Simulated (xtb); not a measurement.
xtb input:

```bash
xtb mol.xyz --gfn 2 --sp --chrg 1 --uhf 0
```
mol.xyz:
```
3

B     -0.00000000    -0.00000000    -0.81583074
N      0.00000000     0.00000000     0.38359459
H      0.00000000     0.00000000     1.39399155
```

**Question.** Which total energy does the run end on?

**Answer.** -4.03612 Eh (GFN2-xTB).
